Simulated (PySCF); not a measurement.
Gas-phase reaction: (CH₃)₃SiF + SiHF₃ = 2 SiH₂F₂ + C₃H₆ (cyclic)

Energies from PySCF, thermal terms from the rigid-rotor harmonic-oscillator model, ideal gas at 1 bar. † marks an energy on the PBE0/def2-TZVP geometry and frequencies. CCSD(T) freezes the core. All species are closed-shell singlets. B3LYP is the form with VWN-RPA correlation. CCSD(T) isn't extrapolated to the basis-set limit. The harmonic model lacks anharmonicity and excited electronic states, which grow with temperature; levels with a mode under 35 cm⁻¹ are left out. Internal rotation in (CH₃)₃SiF is treated as a harmonic vibration of one conformer, which makes the entropy rough.

ΔH° and ΔS° at 298 K: B3LYP/def2-TZVP† 252 kJ, 131 J/K; BLYP/def2-TZVP† 242 kJ, 131 J/K; CCSD(T)/def2-SVP† 241 kJ, 131 J/K; HF/def2-TZVP† 239 kJ, 131 J/K; M06-2X/def2-TZVP† 262 kJ, 131 J/K.

Task: With the heat capacities included, give log10 K (1 bar) at 800, 1200, 1400, 2000, 2500 K from B3LYP/def2-TZVP†, BLYP/def2-TZVP†, CCSD(T)/def2-SVP†, HF/def2-TZVP†, M06-2X/def2-TZVP†.

Result: 
```json
[
 {"T (K)": "800", "B3LYP/def2-TZVP†": "-10.1", "BLYP/def2-TZVP†": "-9.4", "CCSD(T)/def2-SVP†": "-9.4", "HF/def2-TZVP†": "-9.2", "M06-2X/def2-TZVP†": "-10.7"},
 {"T (K)": "1200", "B3LYP/def2-TZVP†": "-4.9", "BLYP/def2-TZVP†": "-4.4", "CCSD(T)/def2-SVP†": "-4.4", "HF/def2-TZVP†": "-4.3", "M06-2X/def2-TZVP†": "-5.3"},
 {"T (K)": "1400", "B3LYP/def2-TZVP†": "-3.4", "BLYP/def2-TZVP†": "-3.0", "CCSD(T)/def2-SVP†": "-3.0", "HF/def2-TZVP†": "-2.9", "M06-2X/def2-TZVP†": "-3.8"},
 {"T (K)": "2000", "B3LYP/def2-TZVP†": "-0.8", "BLYP/def2-TZVP†": "-0.6", "CCSD(T)/def2-SVP†": "-0.6", "HF/def2-TZVP†": "-0.5", "M06-2X/def2-TZVP†": "-1.1"},
 {"T (K)": "2500", "B3LYP/def2-TZVP†": "0.3", "BLYP/def2-TZVP†": "0.5", "CCSD(T)/def2-SVP†": "0.5", "HF/def2-TZVP†": "0.6", "M06-2X/def2-TZVP†": "0.1"}
]
```
